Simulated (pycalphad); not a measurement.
# Phase fractions of Al-4.147Li (wt.%)

CALPHAD calculation (pycalphad, COST 507 light-alloy database (1999)), 1 atm. The data set is of 1999 and partly superseded. Phase fractions are per mole of atoms. Diffusion is slow at the low end, where real alloys seldom reach equilibrium.

| T (°C) | liquid | fcc | ALLI |
|---|---|---|---|
| 652 | 1.000 | - | - |
| 602 | - | 1.000 | - |
| 552 | - | 0.975 | 0.025 |
| 502 | - | 0.918 | 0.082 |
| 452 | - | 0.870 | 0.130 |
| 402 | - | 0.830 | 0.170 |
| 352 | - | ? | ? |
| 302 | - | 0.769 | 0.231 |
| 252 | - | 0.747 | 0.253 |
| 202 | - | ? | ? |
| 152 | - | 0.717 | 0.283 |
| 102 | - | 0.708 | 0.292 |

Question: Fill in the missing entries.

Answer: 
- 352, fcc: 0.797
- 352, ALLI: 0.203
- 202, fcc: 0.730
- 202, ALLI: 0.270

Database names, with the compositions (at.%) that they take in these runs: ALLI: Al 52-54 Li 46-48.
